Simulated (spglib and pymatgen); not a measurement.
An unreduced description of a crystal follows.

```
CELL_PARAMETERS angstrom
      2.37277    -6.74988    10.39925
     -3.96230    -2.83292    -1.15765
      6.19388     3.76016    -8.74943
ATOMIC_POSITIONS crystal
  Ag 0.70022 0.76738 0.74333
  Ag 0.96226 0.07386 0.50537
  Ag 0.46226 0.58180 0.01331
  Ag 0.69172 0.07585 0.05209
  Ag 0.19172 0.94927 0.92551
  Ag 0.97076 0.39991 0.83113
  Ag 0.20022 0.27532 0.25127
  Ag 0.47076 0.27333 0.70455
  O  0.71488 0.07547 0.39384
  O  0.76787 0.60739 0.08368
  O  0.86940 0.52364 0.42308
  O  0.94760 0.03747 0.12656
  O  0.36940 0.01044 0.90988
  O  0.89461 0.77925 0.71042
  O  0.39461 0.74179 0.67296
  O  0.21488 0.31171 0.63008
  O  0.79308 0.33874 0.84676
  O  0.26787 0.56993 0.04622
  O  0.29308 0.82554 0.33356
  O  0.44760 0.27371 0.36280
  Se 0.73540 0.45779 0.42624
  Se 0.42708 0.89139 0.33040
  Se 0.23540 0.67027 0.63872
  Se 0.92708 0.67891 0.11792
```

### Question
Reduce this cell to its standard setting and name the space group.

### Answer
Monoclinic, point group 2/m, Pearson symbol mP24; the primitive cell holds 24 atoms. Sites, in one of the equivalent choices of origin:

Space group P2₁/c (No. 14); a = 5.0065 Å, b = 10.1975 Å, c = 7.4394 Å, α = γ = 90.00°, β = 93.57°

| atom | site | symmetry | x | y | z |
|---|---|---|---|---|---|
| Ag | 4e | 1 | 0.7275 | 0.0633 | 0.1105 |
| Ag | 4e | 1 | 0.2722 | 0.2460 | 0.3810 |
| Se | 4e | 1 | 0.7353 | 0.3938 | 0.1542 |
| O | 4e | 1 | 0.1957 | 0.7566 | 0.2118 |
| O | 4e | 1 | 0.2274 | 0.0187 | 0.1866 |
| O | 4e | 1 | 0.3854 | 0.3819 | 0.1336 |

Structure: Materials Project mp-16913, relaxed with DFT. (spglib and pymatgen; tolerance 0.01 Å.)
